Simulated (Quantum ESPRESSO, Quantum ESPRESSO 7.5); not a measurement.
# Complex bands of NaBeBr3 (cubic perovskite type) under compression and tension

How does squeezing or stretching NaBeBr3 (cubic perovskite type) change its quality as a tunnel barrier?

Method: plane-wave DFT, PBE, GBRV ultrasoft pseudopotentials, in Quantum ESPRESSO 7.5.

The structure was built from a prototype and need not be the compound's stable phase.

## Step 1: Starting point

It takes space group Pm-3m (No. 221, cubic). The conventional cell has a = 4.586 Å, b = 4.586 Å, c = 4.586 Å, α = 90.00°, β = 90.00°, γ = 90.00°. Na has 12 Br at 3.24 Å nearest. Br has 2 Be at 2.29 Å and 4 Na at 3.24 Å nearest. Nearest to Be lie 6 Br at 2.29 Å. Farther neighbours and most contacts between anions are not listed.

## Step 2: Ground state, a = 4.586 Å

pwcond needs a cell whose third axis lies along the current and stands perpendicular to the other two.

a0.scf.in reads:

```
&control
  prefix = 'a0.scf'
  outdir = './out'
  pseudo_dir = './pseudo'
  calculation = 'scf'
  tprnfor = .true.
/
&system
  ibrav = 0
  nat = 5
  ntyp = 3
  ecutwfc = 40
  ecutrho = 200
  occupations = 'fixed'
  nbnd = 21
/
&electrons
  conv_thr = 1e-09
  mixing_beta = 0.6
  electron_maxstep = 120
/
ATOMIC_SPECIES
  Na  22.9898  na_pbe_v1.5.uspp.F.UPF
  Br  79.9040  br_pbe_v1.4.uspp.F.UPF
  Be  9.0122  be_pbe_v1.4.uspp.F.UPF
CELL_PARAMETERS angstrom
  4.58600000000000 0.00000000000000 0.00000000000000
  0.00000000000000 4.58600000000000 0.00000000000000
  0.00000000000000 0.00000000000000 4.58600000000000
ATOMIC_POSITIONS crystal
  Na  0.000000000000 0.000000000000 0.000000000000
  Br  0.500000000000 0.500000000000 0.000000000000
  Be  0.500000000000 0.500000000000 0.500000000000
  Br  0.500000000000 0.000000000000 0.500000000000
  Br  0.000000000000 0.500000000000 0.500000000000
K_POINTS automatic
  6 6 6 0 0 0
```

Run with:

```console
OMP_NUM_THREADS=1 mpirun -n 4 pw.x -nk 4 -in a0.scf.in > a0.scf.out
```

The log of the run:

```text
Program PWSCF v.7.5 starts
[citation notice left out]

     Parallel version (MPI & OpenMP), running on       4 processor cores
     Number of MPI processes:                 4
     Threads/MPI process:                     1

     MPI processes distributed on     1 nodes
[...]
Current dimensions of program PWSCF are:
     Max number of different atomic species (ntypx) = 10
     Max number of k-points (npk) =  40000
     Max angular momentum in pseudopotentials (lmaxx) =  4
     Message from routine setup:
     using ibrav=0 with symmetry is DISCOURAGED, use correct ibrav instead

     K-points division:     npool     =       4
     Subspace diagonalization in iterative solution of the eigenvalue problem:
     a serial algorithm will be used

     G-vector sticks info
     --------------------
     sticks:   dense  smooth     PW     G-vecs:    dense   smooth      PW
     Sum        1201     949    293                31103    22143    3743

     Using Slab Decomposition

     bravais-lattice index     =            0
     lattice parameter (alat)  =       8.6663  a.u.
     unit-cell volume          =     650.8767 (a.u.)^3
     number of atoms/cell      =            5
     number of atomic types    =            3
     number of electrons       =        34.00
     number of Kohn-Sham states=           21
     kinetic-energy cutoff     =      40.0000  Ry
     charge density cutoff     =     200.0000  Ry
     scf convergence threshold =      1.0E-09
     mixing beta               =       0.6000
     number of iterations used =            8  plain     mixing
     Exchange-correlation=  SLA  PW   PBX  PBC
                           (   1   4   3   4   0   0   0)

     celldm(1)=   8.666284  celldm(2)=   0.000000  celldm(3)=   0.000000
     celldm(4)=   0.000000  celldm(5)=   0.000000  celldm(6)=   0.000000

     crystal axes: (cart. coord. in units of alat)
               a(1) = (   1.000000   0.000000   0.000000 )
               a(2) = (   0.000000   1.000000   0.000000 )
               a(3) = (   0.000000   0.000000   1.000000 )

     reciprocal axes: (cart. coord. in units 2 pi/alat)
               b(1) = (  1.000000  0.000000  0.000000 )
               b(2) = (  0.000000  1.000000  0.000000 )
               b(3) = (  0.000000  0.000000  1.000000 )

     PseudoPot. # 1 for Na read from file:
     ./pseudo/na_pbe_v1.5.uspp.F.UPF
     Pseudo is Ultrasoft, Zval =  9.0
     Generated by new atomic code, or converted to UPF format
     Using radial grid of  819 points,  5 beta functions with:
                l(1) =   0
                l(2) =   0
                l(3) =   1
                l(4) =   1
                l(5) =   2
     Q(r) pseudized with  8 coefficients,  rinner =    1.250   1.250   1.250
                                                       1.250   1.250

     PseudoPot. # 2 for Br read from file:
     ./pseudo/br_pbe_v1.4.uspp.F.UPF
     Pseudo is Ultrasoft + core correction, Zval =  7.0
     Generated by new atomic code, or converted to UPF format
     Using radial grid of  879 points,  6 beta functions with:
                l(1) =   0
                l(2) =   0
                l(3) =   1
                l(4) =   1
                l(5) =   2
                l(6) =   2
     Q(r) pseudized with  8 coefficients,  rinner =    1.100   1.100   1.100
                                                       1.100   1.100

     PseudoPot. # 3 for Be read from file:
     ./pseudo/be_pbe_v1.4.uspp.F.UPF
     Pseudo is Ultrasoft, Zval =  4.0
     Generated by new atomic code, or converted to UPF format
     Using radial grid of  769 points,  6 beta functions with:
                l(1) =   0
                l(2) =   0
                l(3) =   0
                l(4) =   1
                l(5) =   1
                l(6) =   2
     Q(r) pseudized with 10 coefficients,  rinner =    1.000   1.000   1.000
                                                       1.000   1.000

     atomic species   valence    mass     pseudopotential
     Na                9.00    22.98980     Na( 1.00)
     Br                7.00    79.90400     Br( 1.00)
     Be                4.00     9.01220     Be( 1.00)

     48 Sym. Ops., with inversion, found

   Cartesian axes

     site n.     atom                  positions (alat units)
         1        Na     tau(   1) = (   0.0000000   0.0000000   0.0000000  )
         2        Br     tau(   2) = (   0.5000000   0.5000000   0.0000000  )
         3        Be     tau(   3) = (   0.5000000   0.5000000   0.5000000  )
         4        Br     tau(   4) = (   0.5000000   0.0000000   0.5000000  )
         5        Br     tau(   5) = (   0.0000000   0.5000000   0.5000000  )

     number of k points=    20
                       cart. coord. in units 2pi/alat
        k(    1) = (   0.0000000   0.0000000   0.0000000), wk =   0.0092593
        k(    2) = (   0.0000000   0.0000000   0.1666667), wk =   0.0555556
        k(    3) = (   0.0000000   0.0000000   0.3333333), wk =   0.0555556
        k(    4) = (   0.0000000   0.0000000  -0.5000000), wk =   0.0277778
        k(    5) = (   0.0000000   0.1666667   0.1666667), wk =   0.1111111
        k(    6) = (   0.0000000   0.1666667   0.3333333), wk =   0.2222222
        k(    7) = (   0.0000000   0.1666667  -0.5000000), wk =   0.1111111
        k(    8) = (   0.0000000   0.3333333   0.3333333), wk =   0.1111111
        k(    9) = (   0.0000000   0.3333333  -0.5000000), wk =   0.1111111
        k(   10) = (   0.0000000  -0.5000000  -0.5000000), wk =   0.0277778
[...]
k(   20) = (  -0.5000000  -0.5000000  -0.5000000), wk =   0.0092593

     Dense  grid:    31103 G-vectors     FFT dimensions: (  40,  40,  40)

     Smooth grid:    22143 G-vectors     FFT dimensions: (  36,  36,  36)

     Estimated max dynamical RAM per process >      54.50 MB

     Estimated total dynamical RAM >     195.20 MB

     Initial potential from superposition of free atoms

     starting charge      33.9935, renormalised to      34.0000
     Starting wfcs are   22 randomized atomic wfcs

     total cpu time spent up to now is        1.4 secs

     per-process dynamical memory:    42.4 Mb

     Self-consistent Calculation

     iteration #  1     ecut=    40.00 Ry     beta= 0.60
     Davidson diagonalization with overlap
     ethr =  1.00E-02,  avg # of iterations =  5.2

     Threshold (ethr) on eigenvalues was too large:
     Diagonalizing with lowered threshold

     Davidson diagonalization with overlap
     ethr =  1.58E-04,  avg # of iterations =  3.6

     total cpu time spent up to now is        2.2 secs

     total energy              =    -264.37771251 Ry
     estimated scf accuracy    <       0.05042425 Ry

     iteration #  2     ecut=    40.00 Ry     beta= 0.60
[...]
total energy              =    -264.38690704 Ry
     estimated scf accuracy    <       0.00209855 Ry

     iteration #  3     ecut=    40.00 Ry     beta= 0.60
[...]
total energy              =    -264.38719090 Ry
     estimated scf accuracy    <       0.00027554 Ry

     iteration #  4     ecut=    40.00 Ry     beta= 0.60
[...]
total energy              =    -264.38723696 Ry
     estimated scf accuracy    <       0.00001202 Ry

     iteration #  5     ecut=    40.00 Ry     beta= 0.60
[...]
total energy              =    -264.38724221 Ry
     estimated scf accuracy    <       0.00000067 Ry

     iteration #  6     ecut=    40.00 Ry     beta= 0.60
[...]
total energy              =    -264.38724250 Ry
     estimated scf accuracy    <       0.00000010 Ry

     iteration #  7     ecut=    40.00 Ry     beta= 0.60
[...]
total energy              =    -264.38724254 Ry
     estimated scf accuracy    <       0.00000002 Ry

     iteration #  8     ecut=    40.00 Ry     beta= 0.60
[...]
End of self-consistent calculation

          k = 0.0000 0.0000 0.0000 (  2801 PWs)   bands (ev):

   -95.4124 -45.6323 -17.5441 -17.5441 -17.5441 -10.2191  -7.9700  -7.9700
     0.0823   0.0823   0.0823   4.3856   4.3856   4.3856   4.9619   4.9619
     4.9619   6.9221   9.8576  12.3553  12.3553

          k = 0.0000 0.0000 0.1667 (  2797 PWs)   bands (ev):

   -95.4124 -45.6323 -17.5450 -17.5441 -17.5441 -10.1172  -8.1536  -7.9619
     0.1797   0.1797   0.3419   4.1951   4.1951   4.2176   4.4108   4.8380
     4.8380   7.3360  10.4674  12.4842  12.6069

          k = 0.0000 0.0000 0.3333 (  2778 PWs)   bands (ev):

   -95.4123 -45.6323 -17.5468 -17.5439 -17.5439  -9.8418  -8.5829  -7.9455
     0.4084   0.4084   1.0059   3.3501   3.6668   3.6668   3.9153   4.7668
     4.7668   8.4862  11.5164  12.2415  12.9773

          k = 0.0000 0.0000-0.5000 (  2762 PWs)   bands (ev):

   -95.4123 -45.6323 -17.5477 -17.5438 -17.5438  -9.6054  -8.8921  -7.9372
     0.5483   0.5483   1.6083   2.5987   3.3713   3.3713   3.7774   4.7607
     4.7607  10.1880  10.2964  12.2156  13.6929

          k = 0.0000 0.1667 0.1667 (  2781 PWs)   bands (ev):

   -95.4123 -45.6323 -17.5450 -17.5448 -17.5440 -10.0177  -8.2175  -8.0571
     0.0007   0.2792   0.8656   3.3777   4.1112   4.2011   4.4131   4.6115
     5.0169   7.6530  10.8798  12.8237  12.9129

          k = 0.0000 0.1667 0.3333 (  2776 PWs)   bands (ev):

   -95.4123 -45.6323 -17.5466 -17.5447 -17.5438  -9.7480  -8.5800  -8.0774
     0.0601   0.5145   1.6475   2.5212   3.6445   3.6796   4.4480   4.4713
     4.8960   8.6744  11.8716  12.3279  13.2805

[...]
highest occupied, lowest unoccupied level (ev):     6.0336    6.9221

!    total energy              =    -264.38724255 Ry
     estimated scf accuracy    <          1.1E-10 Ry

     The total energy is the sum of the following terms:
     one-electron contribution =     -85.67772925 Ry
     hartree contribution      =      53.12455281 Ry
     xc contribution           =     -98.25766007 Ry
     ewald contribution        =    -133.57640603 Ry

     convergence has been achieved in   8 iterations

     Forces acting on atoms (cartesian axes, Ry/au):

     atom    1 type  1   force =     0.00000000    0.00000000    0.00000000
     atom    2 type  2   force =     0.00000000    0.00000000    0.00000000
     atom    3 type  3   force =     0.00000000    0.00000000    0.00000000
     atom    4 type  2   force =     0.00000000    0.00000000    0.00000000
     atom    5 type  2   force =     0.00000000    0.00000000    0.00000000

     Total force =     0.000000     Total SCF correction =     0.000000

[...]
=------------------------------------------------------------------------------=
   JOB DONE.
=------------------------------------------------------------------------------=
```

It took 6 s on 4 MPI ranks of Intel Xeon Platinum 8488C (Sapphire Rapids), shared host; peak memory 0.39 GiB.

Read from the output:

* free energy: -3597.1717 eV
* valence top, on the run's zero: 6.034 eV
* conduction bottom, on the run's zero: 6.922 eV
* gap by band count: 0.8885 eV

[end of part 1 of 4]

[Logs are printed without paths, hosts, clocks, repeated set-up lines and the standing remarks that a program may print on its own settings, such as how far it seeks lower states.]

[Hosts, paths, dates, database ids (printed as entryN), source tags and the programs' standing remarks are cut or masked in the printed files.]

[Maps of the electrostatic potential energy from the unnamed code leave out the sawtooth potential of an applied field or a dipole correction, so their vacuum need not be flat; planar profiles and work functions include it.]
